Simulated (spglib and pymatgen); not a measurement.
## Al$_{2}$HgTe$_{4}$: a form to analyse

A powder of Al₂HgTe₄ is tetragonal.

Simulated powder pattern, Cu Kα1, λ = 1.54056 Å (kinematic, ideal powder, no thermal factors, no anomalous dispersion; the 18 strongest lines at most, above 1 %, up to 2θ = 90°):

| 2θ (°) | I/Imax (%) |
|---|---|
| 16.05 | 18 |
| 20.15 | 12 |
| 25.14 | 100 |
| 26.61 | 13 |
| 28.65 | 6.3 |
| 32.43 | 13 |
| 33.01 | 16 |
| 36.40 | 7.7 |
| 40.96 | 24 |
| 41.96 | 44 |
| 48.67 | 31 |
| 50.40 | 13 |
| 58.21 | 6.1 |
| 59.32 | 7.6 |
| 66.88 | 10 |
| 75.29 | 14 |
| 77.32 | 5.8 |
| 80.17 | 6.1 |

Question: Assign Miller indices and find the cell.

Answer: Centring I, a = 6.2264 Å, b = 6.2264 Å, c = 11.9073 Å, α = 90.00°, β = 90.00°, γ = 90.00°. Lines: 16.05° (101), 20.15° (110), 25.14° (112), 26.61° (103), 28.65° (200), 32.43° (202), 33.01° (211)+(121), 36.40° (114), 40.96° (220), 41.96° (204), 48.67° (312)+(132), 50.40° (116), 58.21° (233)+(323), 59.32° (400), 66.88° (136)+(316), 75.29° (424)+(244), 77.32° (228), 80.17° (152)+(512). The structure behind the pattern has space group I-4 (No. 82); the lines alone need not fix it.

Coordinates from mp-7910 of the Materials Project (computed, not measured). By spglib and pymatgen, symprec 0.01 Å.
